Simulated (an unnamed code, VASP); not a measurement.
# SnTe2: VASP beside the unnamed code

One calculation is typed for both programs; each brings its own data sets. How far apart do they land? The cell is taken from a series of runs on this material, whose earlier steps may have relaxed, scaled, displaced or heated it; both programs get it as it stands.

Main program and level: unnamed code; plane waves, with VASP 6.6.1 beside it; PBEsol.

## Step 1: Set-up

The cell holds 9 atoms: 3 Sn and 6 Te. Cell: a = 3.716 Å, b = 9.832 Å, c = 32.577 Å, α = 90.0°, β = 90.0°, γ = 79.1°. It derives from SnTe2. Vacuum lies along c.

Coordinates:

```
Sn Te
1.0
     3.71622    0.00000    0.00000
     1.85811    9.65503    0.00000
     0.00000    0.00000   32.57724
Sn Te
3 6
Direct
  0.88889 0.22222 0.31126
  0.22222 0.55556 0.30671
  0.55556 0.88889 0.30292
  0.45107 0.09785 0.37381
  0.77540 0.44920 0.37328
  0.10686 0.78628 0.36979
  0.43782 0.12437 0.24315
  0.78016 0.43969 0.24262
  0.11536 0.76928 0.23913
```

## Step 2: VASP: single point, PBEsol, pair 1

With cell and atoms fixed, the geometry can't cause a difference; cores, projectors, grids and the points listed under the comparison can.

Lines of VASP's logs that name or quote its potential files are left out.

Input file INCAR:

```
SYSTEM = SnTe2
PREC = Accurate
ENCUT = 400
EDIFF = 1E-06
NELM = 120
ISMEAR = 1
SIGMA = 0.15
LREAL = .FALSE.
ALGO = Normal
GGA = PS
NBANDS = 48
LORBIT = 11
LWAVE = .FALSE.
LCHARG = .FALSE.
ISIF = 2
LDIPOL = .TRUE.
IDIPOL = 3
DIPOL = 0.5 0.5 0.307
LVHAR = .TRUE.
LASPH = .TRUE.
GGA_COMPAT = .FALSE.
NELMDL = -8
KPAR = 2
```

Input file POSCAR:

```
SnTe2
1.0
    3.7162224530      0.0000000000      0.0000000000
    1.8581112265      9.6550291513      0.0000000000
    0.0000000000      0.0000000000     32.5772407938
Sn Te
3 6
Direct
    0.8888888889      0.2222222222      0.3112602465
    0.2222222222      0.5555555556      0.3067090255
    0.5555555556      0.8888888889      0.3029190221
    0.4510734049      0.0978531902      0.3738069295
    0.7753997942      0.4492004117      0.3732794111
    0.1068600480      0.7862799039      0.3697854302
    0.4378154840      0.1243690320      0.2431513085
    0.7801557614      0.4396884772      0.2426237900
    0.1153621742      0.7692756516      0.2391298092
```

Input file KPOINTS:

```
Automatic mesh
0
Gamma
10 10 1
0 0 0
```

Potentials, in the order of the species: Sn_d and Te (PBE family, release 64).

Launch:

```sh
$ mpirun -np 2 vasp_std
```

Numbers of over 12 decimals in the logs are rounded to 6 here.

Log:

```text
[banner, memory and clock lines left out]
running    2 mpi-ranks, on    1 nodes
 distrk:  each k-point on    1 cores,    2 groups
 distr:  one band on    1 cores,    1 groups

 POSCAR found type information on POSCAR SnTe
 POSCAR found :  2 types and       9 ions
|                                                                             |
|               ----> ADVICE to this user running VASP <----                  |
|                                                                             |
|     You enforced a specific xc type in the INCAR file but a different       |
|     [... a line on the potential file left out ...]
|     I HOPE YOU KNOW WHAT YOU ARE DOING!                                     |
|                                                                             |

 LDA part: xc-table for (Slater+PW92), standard interpolation
 POSCAR, INCAR and KPOINTS ok, starting setup
 FFT: planning ... GRIDC
 FFT: planning ... GRID_SOFT
 FFT: planning ... GRID
 WAVECAR not read
 entering main loop
       N       E                     dE             d eps       ncg     rms          rms(c)
DAV:   1     0.545064427070E+03    0.54506E+03   -0.26615E+04  3632   0.999E+02
DAV:   2     0.276057638292E+02   -0.51746E+03   -0.50712E+03  3984   0.242E+02
DAV:   3    -0.305205310114E+02   -0.58126E+02   -0.57666E+02  3816   0.993E+01
DAV:   4    -0.329197945489E+02   -0.23993E+01   -0.23918E+01  4056   0.232E+01
DAV:   5    -0.329908905987E+02   -0.71096E-01   -0.71069E-01  4224   0.381E+00
DAV:   6    -0.329937006875E+02   -0.28101E-02   -0.28099E-02  4344   0.670E-01
DAV:   7    -0.329938284762E+02   -0.12779E-03   -0.12779E-03  4560   0.129E-01
DAV:   8    -0.329938314207E+02   -0.29445E-05   -0.29438E-05  4248   0.188E-02    0.128E+01
DAV:   9    -0.328316821871E+02    0.16215E+00   -0.19262E-01  3832   0.309E+00    0.728E+00
DAV:  10    -0.327724564336E+02    0.59226E-01   -0.24689E-01  3520   0.256E+00    0.513E-01
DAV:  11    -0.327720893593E+02    0.36707E-03   -0.32255E-02  3456   0.107E+00    0.492E-01
DAV:  12    -0.327714471445E+02    0.64221E-03   -0.87494E-03  3760   0.483E-01    0.251E-01
DAV:  13    -0.327708215797E+02    0.62556E-03   -0.80096E-03  3688   0.355E-01    0.156E-01
DAV:  14    -0.327700459078E+02    0.77567E-03   -0.45430E-03  3640   0.288E-01    0.836E-02
[...]
DAV:  23    -0.327708245776E+02   -0.57685E-04   -0.10239E-06  2424   0.441E-03    0.866E-03
DAV:  24    -0.327708645084E+02   -0.39931E-04   -0.94631E-07  2480   0.302E-03    0.700E-03
DAV:  25    -0.327708840491E+02   -0.19541E-04   -0.33349E-07  2216   0.211E-03    0.511E-03
DAV:  26    -0.327708921170E+02   -0.80679E-05   -0.19729E-07  2152   0.167E-03    0.307E-03
DAV:  27    -0.327708967817E+02   -0.46647E-05   -0.95993E-08  2128   0.128E-03    0.281E-03
DAV:  28    -0.327708979702E+02   -0.11885E-05   -0.24087E-08  2120   0.906E-04    0.146E-03
DAV:  29    -0.327708997435E+02   -0.17734E-05   -0.40939E-08  2056   0.983E-04    0.128E-03
DAV:  30    -0.327709001128E+02   -0.36923E-06   -0.43191E-09  2072   0.781E-04
   1 F= -.32770900E+02 E0= -.32768555E+02  d E =-.703401E-02
```

Parts of OUTCAR (step 2):

```text
ion  position               nearest neighbor table
   1  0.889  0.222  0.311-   5 2.98   4 3.01   4 3.01   7 3.04   7 3.04   8 3.07   2 3.72   2 3.72
                             3 3.73   3 3.73
   2  0.222  0.556  0.307-   8 3.01   8 3.01   9 3.02   6 3.03   5 3.03   5 3.03   3 3.72   3 3.72
                             1 3.72   1 3.72
   3  0.556  0.889  0.303-   7 2.99   9 3.02   9 3.02   6 3.03   6 3.03   4 3.07   2 3.72   2 3.72
                             1 3.73   1 3.73
   4  0.451  0.098  0.374-   1 3.01   1 3.01   3 3.07   6 3.54   6 3.54
   5  0.775  0.449  0.373-   1 2.98   2 3.03   2 3.03
   6  0.107  0.786  0.370-   3 3.03   3 3.03   2 3.03   4 3.54   4 3.54
   7  0.438  0.124  0.243-   3 2.99   1 3.04   1 3.04   8 3.57   8 3.57
   8  0.780  0.440  0.243-   2 3.01   2 3.01   1 3.07   7 3.57   7 3.57
   9  0.115  0.769  0.239-   3 3.02   3 3.02   2 3.02

  LATTYP: Found a base centered orthorhombic cell.
 ALAT       =     3.7162224530
 B/A-ratio  =     5.1961524227
 C/A-ratio  =     8.7662246289

 Subroutine GETGRP returns: Found  2 space group operations
 (whereof  2 operations were pure point group operations)

The static configuration has the point symmetry C_1h.

 Found     31 irreducible k-points:

   k-points           NKPTS =     31   k-points in BZ     NKDIM =     31   number of bands    NBANDS=     48

   dimension x,y,z NGX =    24 NGY =   64 NGZ =  216
   dimension x,y,z NGXF=    48 NGYF=  128 NGZF=  432

   ENCUT  =  400.0 eV  29.40 Ry    5.42 a.u.   6.06 16.03 53.13*2*pi/ulx,y,z

   NELECT =      78.0000    total number of electrons

 k-points in reciprocal lattice and weights: Automatic mesh
   0.00000000  0.00000000  0.00000000       0.010
   0.10000000  0.00000000  0.00000000       0.040
   0.20000000  0.00000000  0.00000000       0.040
   0.30000000  0.00000000  0.00000000       0.040
   0.40000000  0.00000000  0.00000000       0.040
   0.50000000  0.00000000  0.00000000       0.020
   0.00000000  0.10000000  0.00000000       0.020
   0.20000000  0.10000000  0.00000000       0.020
   0.30000000  0.10000000  0.00000000       0.040
[...]
-0.10000000  0.40000000  0.00000000       0.040
   0.00000000  0.50000000  0.00000000       0.010

 dipolmoment           0.000000      0.000000      0.000061 electrons x Angstroem

 average (electrostatic) potential at core
       1-108.8978       2-108.8881       3-108.8918       4 -96.3424       5 -96.3190
       6 -96.4278       7 -96.4037       8 -96.3880       9 -96.2938

 E-fermi :  -2.2568

 k-point     1 :       0.0000    0.0000    0.0000
  band No.  band energies     occupation
    ...
     31      -3.9141      2.00000
     32      -3.0995      2.00000
     33      -3.0858      2.00000
     34      -2.4414      2.07091
     35      -2.4286      2.06877
     36      -2.1003     -0.05810
     37      -2.0707     -0.07084
     38      -1.6862     -0.00000
     39      -1.4822     -0.00000
     40      -1.4760     -0.00000
    ...

 k-point     2 :       0.1000    0.0000    0.0000
  band No.  band energies     occupation
    ...
     33      -3.7698      2.00000
     34      -2.7391      2.00005
     35      -2.6182      2.00344
     36      -2.5533      2.01723
     37      -2.3140      1.59646
     38      -1.9749     -0.02315
     39      -1.6990     -0.00000
     40      -1.6918     -0.00000
     41      -1.1891     -0.00000
     42      -1.1019     -0.00000
    ...

 k-point     3 :       0.2000    0.0000    0.0000
  band No.  band energies     occupation
    ...
     35      -3.4074      2.00000
     36      -3.2094      2.00000
     37      -3.0083      2.00000
     38      -2.4030      2.04451
     39      -2.3669      1.94226
     40      -1.8807     -0.00224
     41      -1.5101     -0.00000
     42      -1.0926     -0.00000
     43      -0.3595     -0.00000
     44       0.1277     -0.00000
    ...

  Total        0.0949449      0.3222177      0.0451513      0.0000000     -0.0195106      0.0000000
  in kB        0.1301405      0.4416623      0.0618886      0.0000000     -0.0267431      0.0000000
  external PRESSURE =       0.2112305 kB  Pullay stress =       0.0000000 kB

  energy-cutoff  :      400.00
  volume of cell :     1168.88
      direct lattice vectors                 reciprocal lattice vectors
     3.716222453  0.000000000  0.000000000     0.269090457 -0.051786483  0.000000000
     1.858111226  9.655029151  0.000000000     0.000000000  0.103572965  0.000000000
     0.000000000  0.000000000 32.577240794     0.000000000  0.000000000  0.030696277

 POSITION                                       TOTAL-FORCE (eV/Angst)
 -----------------------------------------------------------------------------------
      3.71622      2.14556     10.14000         0.000000     -0.010213      0.029623
      1.85811      5.36391      9.99173         0.000000      0.019006      0.004737
      3.71622      8.58225      9.86827         0.000000      0.004402     -0.039152
      1.85811      0.94478     12.17760        -0.000000     -0.018331      0.032088
      3.71622      4.33704     12.16041         0.000000     -0.011818      0.018660
      1.85811      7.59156     12.04659         0.000000      0.019622     -0.024748
      1.85811      1.20079      7.92120         0.000000      0.035717      0.028398
      3.71622      4.24521      7.90401        -0.000000     -0.016426     -0.031092
      1.85811      7.42738      7.79019        -0.000000     -0.021959     -0.018514
 -----------------------------------------------------------------------------------
    total drift:                                0.000074     -0.000351     -0.000228

  FREE ENERGIE OF THE ION-ELECTRON SYSTEM (eV)
  ---------------------------------------------------
  free  energy   TOTEN  =       -32.7709001128 eV

  energy  without entropy=      -32.7638660991  energy(sigma->0) =      -32.76855544

 vacuum level on the upper side and lower side of the slab         2.662         2.662

 total charge
# of ion       s       p       d       tot
------------------------------------------
    1        1.266   0.900  10.020  12.186
    2        1.266   0.901  10.020  12.187
    3        1.267   0.898  10.020  12.185
    4        1.414   1.859   0.032   3.304
    5        1.412   1.862   0.030   3.304
    6        1.416   1.846   0.034   3.296
    7        1.415   1.850   0.032   3.297
    8        1.416   1.852   0.033   3.300
    9        1.412   1.865   0.030   3.307
--------------------------------------------------
tot         12.284  13.833  30.250  56.367

[... 3 further parts left out ...]
```

The run ends at a pressure of 0.02 GPa, with forces up to 0.046 eV/Å.

## Step 3: unnamed code: single point, PBEsol, pair 1

The unnamed code runs on its default PAW (the set named soft_2) files.

The same cell, functional, mesh and smearing now go to the unnamed code, which takes its cutoff from its data sets.

Input file input.yaml:

```yaml
crystal:
  lattice:
    - [3.716222453, 0.0, 0.0]
    - [1.8581112265, 9.6550291513, 0.0]
    - [0.0, 0.0, 32.5772407938]
  atoms:
    - { symbol: Sn, position: [0.8888888889, 0.2222222222, 0.3112602465] }
    - { symbol: Sn, position: [0.2222222222, 0.5555555556, 0.3067090255] }
    - { symbol: Sn, position: [0.5555555556, 0.8888888889, 0.3029190221] }
    - { symbol: Te, position: [0.4510734049, 0.0978531902, 0.3738069295] }
    - { symbol: Te, position: [0.7753997941, 0.4492004117, 0.3732794111] }
    - { symbol: Te, position: [0.106860048, 0.7862799039, 0.3697854302] }
    - { symbol: Te, position: [0.437815484, 0.124369032, 0.2431513085] }
    - { symbol: Te, position: [0.7801557614, 0.4396884772, 0.24262379] }
    - { symbol: Te, position: [0.1153621742, 0.7692756516, 0.2391298092] }
  periodic: [true, true, false]
kpoints:
  mp_grid: { grid: [10, 10, 1] }
hamiltonian:
  xc: pbesol
scf:
  occupations: { method: methfessel_paxton, width: 0.15 }
output:
  forces: true
  stress: true
  eigenvalues: true
  write_density: true
  write_potential: true
  elf: true
  volumetric_format: npy
```

Launch:

```sh
$ dft run input.yaml --threads 8 --pin off --max-ram 14336MiB --backend cpu --events-out ev --progress --plain --runs-dir out
```

Log:

```text
Engine: dft, aarch64-unknown-linux-gnu
Pseudopotentials: kind: paw
Pseudopotential: Sn, paw, valence charge 14, recommended cutoff 420 eV (normal), Sn.paw
Pseudopotential: Te, paw, valence charge 16, recommended cutoff 420 eV (normal), Te.paw
Functional definition: PBEsol
  exchange = pbesol_x
  correlation = pbesol_c
Crystal: 9 atoms, lattice volume = 1168.879 Å³
Basis set: ecut = 420 eV, 22923 PW (Γ), exchange–correlation on 50×144×450 points (8 copies of the dense FFT grid, shifted against one another)
Bands: 83, of which v1, the nominal top of the filled ones, is band 69 counted from 1 (68 counted from 0)
Symmetry: 2 space group operations
Space group: Cm (ITA 8), of the structure as read, at distance tolerance 1.1e-4 Å
k-points: 31 of 100 (time reversal used)
Non-local potential: Sn, projectors of the file, l = 0: 2, l = 1: 2, l = 2: 2, l = 3: 2
Non-local potential: Te, projectors of the file, l = 0: 2, l = 1: 2, l = 2: 2, l = 3: 2
PAW form: soft (Blöchl's): semilocal exchange-correlation on the pseudo side does not see the compensation charge
PAW frozen core: Sn, regenerated for the run's functional, and the local potential with it (the file was generated under x = pbe(κ = 0.804, μ = 0.219515), c = pbe(β = 0.066725))
PAW frozen core: Te, regenerated for the run's functional, and the local potential with it (the file was generated under x = pbe(κ = 0.804, μ = 0.219515), c = pbe(β = 0.066725))
PAW one-centre angular grid: Sn, 590 points (default); XC on 64 Gauss nodes
PAW one-centre angular grid: Te, 590 points (default); XC on 64 Gauss nodes
Initial density: superposition of atomic densities (neutral atoms: chi_scale 0, normalization atom), corrected by the library's trained network
Initial wavefunctions: pseudopotential atomic-orbital guess
Functional: x = pbesol(κ = 0.804, μ = 0.123457), c = pbesol(β = 0.046)
SCF iter   1: F=—  HF=-59257.281929 eV  |F-HF|=—  |Δ(HF+E_count)|=         —  Δρ=1.71e-3  dr2=4.14e-2  ethr=1.77e-3  ⟨swp⟩=15.5  Hψ=15559  notcnv=0  defer=2
preconditioner: auto → LDOS  [metal: Δε(μ)=0.017 eV  Ē_g=7.983 eV  σ=0.150 eV  W_gap=0.10  n_scr=122 (ndim 8)  ℏωp=7.5 eV  f_vac=0.740  D(μ)=7.15/eV (n_scr^D=28)  β→1.0]
SCF iter   2: F=—  HF=-59257.275921 eV  |F-HF|=—  |Δ(HF+E_count)|=   6.01e-3  S|Δr|=    0.00e0  Δρ=9.93e-4  dr2=1.85e-2  ethr=3.00e-5  ⟨swp⟩=3.6  Hψ=6279  notcnv=0  defer=78
SCF iter   3: F=—  HF=-59257.271941 eV  |F-HF|=—  |Δ(HF+E_count)|=   3.98e-3  S|Δr|=    0.00e0  Δρ=3.31e-4  dr2=1.91e-3  ethr=1.34e-5  ⟨swp⟩=2.8  Hψ=4935  notcnv=0  defer=78
SCF iter   4: F=—  HF=-59257.271553 eV  |F-HF|=—  |Δ(HF+E_count)|=   3.87e-4  S|Δr|=    0.00e0  Δρ=7.89e-5  dr2=8.82e-5  ethr=1.38e-6  ⟨swp⟩=3.0  Hψ=5396  notcnv=0  defer=78
SCF iter   5: F=—  HF=-59257.271405 eV  |F-HF|=—  |Δ(HF+E_count)|=   1.49e-4  S|Δr|=    0.00e0  Δρ=2.19e-5  dr2=8.83e-6  ethr=6.39e-8  ⟨swp⟩=3.0  Hψ=5382  notcnv=0  defer=74
SCF iter   6: F=—  HF=-59257.271406 eV  |F-HF|=—  |Δ(HF+E_count)|=   1.81e-6  S|Δr|=    0.00e0  Δρ=6.70e-6  dr2=8.71e-7  ethr=6.40e-9  ⟨swp⟩=3.9  Hψ=6259  notcnv=0  defer=74
SCF iter   7: F=-59257.271407 eV  HF=-59257.271407 eV  |F-HF|=5.08e-8  |Δ(HF+E_count)|=   4.42e-7  S|Δr|=    0.00e0  Δρ=1.60e-6  dr2=4.72e-8  ethr=7.25e-11  ⟨swp⟩=27.7  Hψ=29155  notcnv=0
SCF 1 converged in 7 iterations: F = -59257.271407 eV  dr2 = 4.72e-8
  greatest PAW one-centre occupation: 0.998 electrons in one spin orbital (limit 2), on the Te atom at site 7 (counted from 0), in its partial waves of l = 2
WARN: The input density's exchange-correlation potential varies sharply where the density is thin. Do not read a vacuum level from v_tot or v_xc, or from such a field of the output density. On a cell that repeats whose density bears no net charge and no dipole along the vacuum's axis use v_es (v_loc + v_h of the components); under efield.dipole_correction with no amplitude use v_es + v_field, which holds any external [...]
SCF converged after 7 iterations
Stability not checked: this state was not tested for a lower state beside it, because cold or Methfessel-Paxton smearing, or corrected tetrahedra, fill the levels in a way that the test cannot read (fill_not_monotonic; see scf.lower_state_search)
Free energy (F): -59257.271407 eV
Harris-Foulkes:  -59257.271407 eV  (|F-HF|=5.08e-8)
Internal energy: -59257.264389 eV  (E = F + TS)
E sigma→0 (E₀):  -59257.269652 eV
Entropy (-TS):   -0.007018 eV (-0.780 meV/atom)
Fermi energy:    -4.918398 eV
--- Per-component energies (eV) ---
  E_band       = -3747.557031
  E_kinetic    = 1645.342034
  E_local      = -298742.146205  (includes V_loc(G=0)·N_el)
  E_nonlocal   = -1939.209525
  E_hartree    = 149771.989083
  E_xc         = -1877.954968
  E_vxc        = -915.129272  (∫ρ·V_xc dr)
  E_paw        = -39700.452185  (= ΣΔE_a)
  E_vpaw       = -3340.420175  (= ΣTr[D̂ρ^β])
  E_aug_tail   = -0.001153  (compensation charges beyond the density's cutoff)
  E_ewald      = 131582.065121
  E_core_change = 3.103410  (= ΣΔE_core)
  E_smearing   = -0.007018  (= −TS)
  E_closure    = 0.000000  (closes the sum)
  Σ components = -59257.271407   (vs F -59257.271407, Δ=0.00e0)
--- Forces (eV/Å), atoms counted from 1 ---
  atom   1  Sn     0.00000000    -0.01017424     0.03076359
  atom   2  Sn     0.00000000     0.01847505     0.00364930
  atom   3  Sn     0.00000000     0.00313770    -0.03910868
  atom   4  Te     0.00000000    -0.01782250     0.01918422
  atom   5  Te     0.00000000    -0.01249818     0.00509522
  atom   6  Te     0.00000000     0.02044237    -0.03725615
  atom   7  Te     0.00000000     0.03561336     0.04097245
  atom   8  Te     0.00000000    -0.01522121    -0.01860953
  atom   9  Te     0.00000000    -0.02195340    -0.00468246
  max |Σ_I F_I| component: 7.97e-6 eV/Å
--- 2D stress c σ (N/m, compression-positive) ---
        0.039378       0.000000       0.000000
        0.000000       0.136534       0.000000
        0.000000       0.000000       0.000000
  P = ½ c Tr σ = 0.0880 N/m
--- Band table (eV; the first three rows and the last of 31) ---
  k-point 0: bands = [... 65 lower, -4.7626, -4.7331, -4.3452, -4.1438, -4.1378, -3.6615, -3.6474, -2.7962, ... 10 higher]
  k-point 1: bands = [... 65 lower, -4.7297, -4.6355, -4.5582, -4.1769, -4.0225, -3.7740, -3.6677, -2.8181, ... 10 higher]
  k-point 2: bands = [... 65 lower, -4.9169, -4.5169, -4.4085, -4.2664, -4.0614, -3.9097, -3.7265, -2.8497, ... 10 higher]
  k-point 30: bands = [... 65 lower, -6.0255, -6.0077, -5.9473, -5.8329, -5.6102, -5.3589, -5.1335, -3.3295, ... 10 higher]
  ° read free of the cell's end (the report's vacuum.weakly_bound_levels)
```

Wall time 67 s (8 threads of Arm Neoverse V2, shared host).

## Step 4: Comparison

Known differences besides the potentials themselves: the unnamed code cuts the interaction across the vacuum, VASP repeats the sheet with a dipole correction (LDIPOL); the data sets hold 138 valence electrons in the unnamed code (on its default PAW (the set named soft_2) files) and 78 in VASP; the cutoff is 420 eV in the unnamed code and 400 eV in VASP; the unnamed code makes its cores anew for this functional, VASP keeps those of its PBE data sets. Total energies have different zeros and are not compared.

The largest component of a force difference here is 14 meV/Å. Where the cell holds vacuum, a pressure given here is an average over it and none of the material.

(Continued in part 2 of 2.)

[Lines on the potential files, build, host, timing and source positions are cut from VASP's logs without a mark.]

[Logs are printed without paths, hosts, clocks, repeated set-up lines and the standing remarks that a program may print on its own settings, such as how far it seeks lower states.]

[Hosts, paths, dates, database ids (printed as entryN), source tags and the programs' standing remarks are cut or masked in the printed files.]

[VASP runs that did not converge can be left out without a line of their own.]
